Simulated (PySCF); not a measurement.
# Worked example: dipole moment from atomic charges

GeHF2Br, SMILES [F][GeH]([F])[Br]. Atoms are numbered in the order given.

```xyz
5

Ge    -0.7687     0.2997     0.0000
F     -1.4577    -0.4969     1.3701
F     -1.4577    -0.4969    -1.3701
Br     1.4858    -0.0691     0.0000
H     -1.1672     1.7733     0.0000
```

Geometry optimised at B3LYP-D3(BJ)/def2-SVP. This is a generated structure with no PubChem entry under its InChIKey; it may be hypothetical.

Charges (e) from PBE/def2-TZVPD (PySCF):

```json
[
 {"atom": "Ge1", "IAO": "1.227", "ESP fit": "0.321"},
 {"atom": "F2", "IAO": "-0.483", "ESP fit": "-0.183"},
 {"atom": "F3", "IAO": "-0.483", "ESP fit": "-0.183"},
 {"atom": "Br4", "IAO": "-0.188", "ESP fit": "-0.041"},
 {"atom": "H5", "IAO": "-0.072", "ESP fit": "0.086"}
]
```

The dipole moment of the full density is 2.08 D.

Question: What dipole moment does each set of point charges give, and which comes closer to that of the density?

Answer: 
μ = Σ q r, and 1 e Å = 4.8032 D.
IAO: Σ q r = (0.270, 0.733, 0.000) e Å, |μ| = 3.75 D.
ESP fit: Σ q r = (0.125, 0.433, 0.000) e Å, |μ| = 2.17 D.
ESP fit comes closer in size. Point charges leave out the atoms' own dipoles (lone pairs, polarised bonds); fits to the potential absorb them, partitions of the density don't.
